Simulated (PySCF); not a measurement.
Gas-phase reaction: TaCl5 + O ⇌ TaOCl3 + Cl2

Method: PySCF energies plus ideal-gas RRHO corrections (1 bar). † marks an energy on the PBE0/def2-TZVP geometry and frequencies. CCSD(T) freezes the core. Open shells (unrestricted): O (multiplicity 3); the rest are closed-shell singlets. Spin-orbit splitting is ignored; it lowers the true energy and changes the entropy of O. Ta: scalar-relativistic def2 core potential, no spin-orbit coupling. CCSD(T) isn't extrapolated to the basis-set limit.

```
level              ΔH°(298 K), kJ
-----------------  --------------
BLYP/def2-TZVP†                 …
CCSD(T)/def2-SVP†               …
HF/def2-TZVP†                 -27
PBE/def2-TZVP†               -293
r2SCAN/def2-TZVP†            -237
```

Question: Some entries are withheld; supply them.

Answer: 
- BLYP/def2-TZVP†, ΔH°(298 K), kJ: -297
- CCSD(T)/def2-SVP†, ΔH°(298 K), kJ: -202
